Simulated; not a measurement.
Spectroscopic constants of CuGe, multiplicity 4 (an upper state: multiplicity 2 came lower at PBE0/def2-TZVPP). No spin–orbit coupling. Cu is treated without relativity. Ge is treated without relativity.

Seven points along R, fitted to fifth degree in 1/R; most abundant isotopes. In def2 and cc sets the state is the lowest found near the PBE0 minimum, followed along R.

Run with an electronic-structure code (Gaussian basis) for Hartree–Fock, density functionals and correlated methods. Each number belongs to the level named beside it.

| level | r_e (Å) | ω_e (cm⁻¹) | B_e (cm⁻¹) | α_e (cm⁻¹) | dipole (D) |
|---|---|---|---|---|---|
| PBE/def2-TZVPP | 2.272 | 241 | 0.0961 | 0.00061 | 2.25 |
| PBE0/def2-TZVPP | 2.292 | 230 | 0.0944 | 0.00062 | 2.87 |
| wB97X-V/def2-TZVPP | 2.293 | 230 | 0.0943 | 0.00062 | 3.30 |

The program is a code for electronic structure.
